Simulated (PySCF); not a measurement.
Gas-phase reaction: C2H4 + C4H2 ⇌ 6 CH

Computed with PySCF and rigid-rotor harmonic-oscillator thermochemistry at 1 bar. Table values come from the NASA 1993 polynomials. After a fit of one offset per element over all species, the range-separated, M06-2X, PBE0/def2-QZVP and CCSD(T)/def2-TZVPP enthalpies, where run, lie to one side of the table for C4H2 (+23 kJ/mol): a fault of the table's entry, another state or a shared error of the levels is possible; this was not checked at source. † marks an energy on the PBE0/def2-TZVP geometry and frequencies; other levels use their own. 6-31G* has spherical d functions here. Open shells (unrestricted): CH (multiplicity 2); the rest are closed-shell singlets. Spin-orbit splitting is ignored; it lowers the true energy and changes the entropy of CH. B3LYP is the form with VWN-RPA correlation. The table's entry may be an old estimate for C4H2, CH (not checked at source). Warning, spin contamination: CH (B3LYP/def2-TZVP†, PBE/def2-SVP, PBE/def2-TZVP†, PBE0/def2-SVP†, LDA/def2-TZVP†, ωB97X-V/def2-TZVP†).

```
level               ΔH°(298 K), kJ
------------------  --------------
table                       3081.5
B3LYP/6-31G*                     ?
B3LYP/def2-TZVP†            3019.2
PBE/def2-SVP                3267.0
PBE/def2-TZVP†              3205.9
PBE0/def2-SVP†                   ?
LDA/def2-TZVP†                   ?
ωB97X-V/def2-TZVP†               ?
```

Problem. Fill in the missing entries.

Solution. 
- B3LYP/6-31G*, ΔH°(298 K), kJ: 3038.3
- PBE0/def2-SVP†, ΔH°(298 K), kJ: 3168.8
- LDA/def2-TZVP†, ΔH°(298 K), kJ: 3621.2
- ωB97X-V/def2-TZVP†, ΔH°(298 K), kJ: 3027.9
